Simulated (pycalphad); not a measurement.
All values are pycalphad results on the COST 507 light-alloy database (1999) (1 atm), not direct measurements. The data set is of 1999 and partly superseded. Phase fractions are per mole of atoms. Kinetics are ignored, which matters at the lower temperatures.

**Question.** Give the equilibrium state of Al-0.365Mg-0.4404Li (wt.%) at 420 K.

**Answer.** 
```
T = 420.00 K, P = 101325 Pa, N = 1 mol of atoms
G = -13142 J/mol, H = 2640 J/mol, S = 37.58 J/(mol K)  (SER reference)
chemical potentials (J/mol): Al -12497, Mg -25708, Li -47524
phase             fraction      x(Al)      x(Mg)      x(Li)
FCC_A1              0.9914     0.9830     0.0040     0.0130
ALLI                0.0086     0.5264   1.47e-05     0.4736
```

Database names, with the compositions (at.%) that they take in these runs: ALLI: Al 52 Li 47. FCC_A1 is fcc.
